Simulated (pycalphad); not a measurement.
# Effect of Mn content in Al-Mg-Mn

All values are pycalphad results on the COST 507 light-alloy database (1999) (1 atm), not direct measurements. These are 1990s assessments: newer ones move some temperatures and phases. Phase fractions are per mole of atoms. Kinetics are ignored, which matters at the lower temperatures.

```json
[
 {"alloy": "Al-1.97Mg-0.24Mn (at.%)", "liquidus (K)": "924", "first solid": "fcc", "solidus (K)": "904", "phases at 450 K": "fcc 0.97, AL12MN 0.03"},
 {"alloy": "Al-1.97Mg-0.71Mn (at.%)", "liquidus (K)": "923", "first solid": "fcc", "solidus (K)": "903", "phases at 450 K": "fcc 0.91, AL12MN 0.09"},
 {"alloy": "Al-1.97Mg-0.94Mn (at.%)", "liquidus (K)": "931", "first solid": "AL6MN", "solidus (K)": "902", "phases at 450 K": "fcc 0.88, AL12MN 0.12"},
 {"alloy": "Al-1.97Mg-1.88Mn (at.%)", "liquidus (K)": "…", "first solid": "…", "solidus (K)": "…", "phases at 450 K": "…"}
]
```

Problem. What belongs in the gaps?

Solution. 
- Al-1.97Mg-1.88Mn (at.%), liquidus (K): 974
- Al-1.97Mg-1.88Mn (at.%), first solid: AL4MN
- Al-1.97Mg-1.88Mn (at.%), solidus (K): 900
- Al-1.97Mg-1.88Mn (at.%), phases at 450 K: fcc 0.76, AL12MN 0.24

Database names, with the compositions (at.%) that they take in these runs: AL6MN: Al 86 Mn 14; AL12MN: Al 92 Mn 8.
